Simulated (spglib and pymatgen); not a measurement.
Space group P2₁/c (No. 14); a = 5.4297 Å, b = 5.6100 Å, c = 9.3932 Å, α = 90.00°, β = 124.69°, γ = 90.00°

| atom | site | symmetry | x | y | z |
|---|---|---|---|---|---|
| Ca | 4e | 1 | 0.7335 | 0.0573 | 0.2457 |
| Mn | 2d | -1 | 0.5000 | 0.0000 | 0.5000 |
| Re | 2a | -1 | 0.0000 | 0.0000 | 0.0000 |
| O | 4e | 1 | 0.2293 | 0.2821 | 0.0502 |
| O | 4e | 1 | 0.3416 | 0.8067 | 0.0470 |
| O | 4e | 1 | 0.1511 | 0.9690 | 0.2447 |

Generate every atomic position in the conventional cell.

20 atoms, in fractional coordinates:

```
atom       x       y       z
----  ------  ------  ------
Ca    0.2665  0.5573  0.2543
Ca    0.2665  0.9427  0.7543
Ca    0.7335  0.0573  0.2457
Ca    0.7335  0.4427  0.7457
Mn    0.5000  0.0000  0.5000
Mn    0.5000  0.5000  0.0000
Re    0.0000  0.0000  0.0000
Re    0.0000  0.5000  0.5000
O     0.2293  0.2179  0.5502
O     0.2293  0.2821  0.0502
O     0.7707  0.7179  0.9498
O     0.7707  0.7821  0.4498
O     0.3416  0.6933  0.5470
O     0.3416  0.8067  0.0470
O     0.6584  0.1933  0.9530
O     0.6584  0.3067  0.4530
O     0.1511  0.5310  0.7447
O     0.1511  0.9690  0.2447
O     0.8489  0.0310  0.7553
O     0.8489  0.4690  0.2553
```

Coordinates from mp-1106155 of the Materials Project (computed, not measured). Worked out with spglib and pymatgen to 0.01 Å.
